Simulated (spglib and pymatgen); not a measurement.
Y$_{10}$Cd$_{3}$Ni: a form to analyse

Data:

```xyz
28
Lattice="9.6434 0.0000 0.0000 -4.8217 8.3514 0.0000 0.0000 0.0000 9.7674" Properties=species:S:1:pos:R:3 pbc="T T T"
Y      0.0000     0.0000     0.0000
Y      0.0000     0.0000     4.8837
Y      0.0000     7.6243     7.3256
Y      4.8217     0.7271     2.4419
Y      3.0405     3.8122     2.4419
Y      1.7812     4.5392     7.3256
Y     -1.7812     4.5392     7.3256
Y      6.6029     3.8122     2.4419
Y      4.8217     4.8423     9.1473
Y      0.0000     3.5091     0.6201
Y     -1.7827     6.5969     4.2636
Y      6.6044     1.7545     5.5038
Y      3.0390     1.7545     9.1473
Y      1.7827     6.5969     0.6201
Y      0.0000     3.5091     4.2636
Y      4.8217     4.8423     5.5038
Y      6.6044     1.7545     9.1473
Y     -1.7827     6.5969     0.6201
Y      1.7827     6.5969     4.2636
Y      3.0390     1.7545     5.5038
Cd     0.0000     1.9406     7.3256
Cd     4.8217     6.4108     2.4419
Cd     7.9627     0.9703     2.4419
Cd    -3.1411     7.3811     7.3256
Cd     3.1411     7.3811     7.3256
Cd     1.6806     0.9703     2.4419
Ni     4.8217     2.7838     7.3256
Ni     0.0000     5.5676     2.4419
```

### Question
Reduce this cell to its standard setting and name the space group.

### Answer
Hexagonal, point group 6/mmm, Pearson symbol hP28; the primitive cell holds 28 atoms. Sites, in one of the equivalent choices of origin:

Space group P6₃/mmc (No. 194); a = b = 9.6434 Å, c = 9.7674 Å, α = β = 90.00°, γ = 120.00°

```
atom  site  symmetry       x       y       z
----  ----  --------  ------  ------  ------
Y       2a      -3m.  0.0000  0.0000  0.0000
Y       6h       mm2  0.5435  0.0871  0.2500
Y      12k       .m.  0.2101  0.4202  0.0635
Cd      6h       mm2  0.2324  0.1162  0.2500
Ni      2c      -6m2  0.3333  0.6667  0.2500
```

The structure is the DFT-relaxed one (GGA, GGA+U or r2SCAN) of Materials Project entry mp-1192560. Analysis: spglib and pymatgen, 0.01 Å.
